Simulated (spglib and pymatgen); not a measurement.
This cell was written in a non-standard basis with a shifted origin.

```yaml
crystal:
  lattice:
    - [0.00000, 0.00000, -12.40288]
    - [0.00000, -10.66004, -12.40288]
    - [-3.76705, -10.66004, 12.40288]
  atoms:
    - { symbol: Co, position: [0.04813, 0.32931, 0.37779] }
    - { symbol: Co, position: [0.88773, 0.99631, 0.87779] }
    - { symbol: Co, position: [0.01293, 0.29241, 0.87779] }
    - { symbol: Co, position: [0.24433, 0.70021, 0.37779] }
    - { symbol: Co, position: [0.53643, 0.49631, 0.87779] }
    - { symbol: Co, position: [0.47043, 0.11471, 0.87779] }
    - { symbol: Co, position: [0.72083, 0.49631, 0.37779] }
    - { symbol: Co, position: [0.54313, 0.32931, 0.87779] }
    - { symbol: Co, position: [0.36953, 0.99631, 0.37779] }
    - { symbol: Co, position: [0.55003, 0.11471, 0.37779] }
    - { symbol: Co, position: [0.20913, 0.66331, 0.87779] }
    - { symbol: Co, position: [0.78683, 0.87791, 0.37779] }
    - { symbol: Co, position: [0.65213, 0.29241, 0.37779] }
    - { symbol: Co, position: [0.71413, 0.66331, 0.37779] }
    - { symbol: Co, position: [0.08423, 0.49631, 0.87779] }
    - { symbol: Co, position: [0.60513, 0.70021, 0.87779] }
    - { symbol: Co, position: [0.70723, 0.87791, 0.87779] }
    - { symbol: Co, position: [0.17303, 0.49631, 0.37779] }
    - { symbol: Nd, position: [0.35393, 0.81511, 0.37779] }
    - { symbol: Nd, position: [0.90333, 0.17751, 0.87779] }
    - { symbol: Nd, position: [0.89973, 0.99631, 0.37779] }
    - { symbol: Nd, position: [0.35753, 0.99631, 0.87779] }
    - { symbol: Nd, position: [0.99153, 0.17751, 0.37779] }
    - { symbol: Nd, position: [0.26573, 0.81511, 0.87779] }
    - { symbol: P, position: [0.62033, 0.14871, 0.87779] }
    - { symbol: P, position: [0.79963, 0.68921, 0.87779] }
    - { symbol: P, position: [0.07183, 0.68921, 0.37779] }
    - { symbol: P, position: [0.18543, 0.30341, 0.87779] }
    - { symbol: P, position: [0.71853, 0.49631, 0.87779] }
    - { symbol: P, position: [0.45763, 0.30341, 0.37779] }
    - { symbol: P, position: [0.99103, 0.49631, 0.37779] }
    - { symbol: P, position: [0.63693, 0.84391, 0.37779] }
    - { symbol: P, position: [0.33213, 0.14871, 0.37779] }
    - { symbol: P, position: [0.53873, 0.49631, 0.37779] }
    - { symbol: P, position: [0.92513, 0.84391, 0.87779] }
    - { symbol: P, position: [0.26623, 0.49631, 0.87779] }
```

### Question
Reduce this cell to its standard setting and name the space group.

### Answer
Orthorhombic, point group mmm, Pearson symbol oP36; the primitive cell holds 36 atoms. Sites, in one of the equivalent choices of origin:

Space group Pmmn, origin choice 1 (No. 59); a = 3.7670 Å, b = 10.6600 Å, c = 12.4029 Å, α = 90.00°, β = 90.00°, γ = 90.00°

```csv
atom,site,symmetry,x,y,z
Nd,2b,mm2,0.5000,0.0000,0.4789
Nd,4e,m..,0.5000,0.1812,0.2059
Co,2a,mm2,0.0000,0.0000,0.8422
Co,2a,mm2,0.0000,0.0000,0.2944
Co,2b,mm2,0.5000,0.0000,0.0091
Co,4e,m..,0.0000,0.1670,0.0025
Co,4e,m..,0.0000,0.2039,0.5696
Co,4e,m..,0.0000,0.3816,0.2898
P,2a,mm2,0.0000,0.0000,0.1124
P,2a,mm2,0.0000,0.0000,0.6601
P,4e,m..,0.0000,0.1929,0.3861
P,4e,m..,0.0000,0.3476,0.1059
```

Structure: Materials Project mp-1197357, relaxed with DFT. By spglib and pymatgen, symprec 0.01 Å.
